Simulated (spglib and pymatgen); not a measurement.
# YbCu$_{4}$Ag: a form to analyse

Space group F-43m (No. 216); a = 7.0942 Å, b = 7.0942 Å, c = 7.0942 Å, α = 90.00°, β = 90.00°, γ = 90.00°

```csv
atom,site,symmetry,x,y,z
Yb,4a,-43m,0.0000,0.0000,0.0000
Cu,16e,.3m,0.3755,0.3755,0.3755
Ag,4d,-43m,0.7500,0.7500,0.7500
```

**Question.** Which reflections appear in the electron diffraction pattern down [010]?

**Answer.** one of each Friedel pair, out to 0.89 1/Å (kinematic intensities, thin crystal, no double diffraction; above 0.5 % of the strongest):

```
hkl     g (1/Å)  d (Å)  I (%)
------  -------  -----  -----
200       0.282  3.547    1.6
002       0.282  3.547    1.6
202       0.399  2.508     70
2 0 -2    0.399  2.508     70
400       0.564  1.774    0.7
004       0.564  1.774    0.7
404       0.797  1.254    100
4 0 -4    0.797  1.254    100
602       0.892  1.122     17
6 0 -2    0.892  1.122     17
206       0.892  1.122     17
2 0 -6    0.892  1.122     17
```

Structure: Materials Project mp-1077741, relaxed with DFT. By spglib and pymatgen, symprec 0.01 Å.
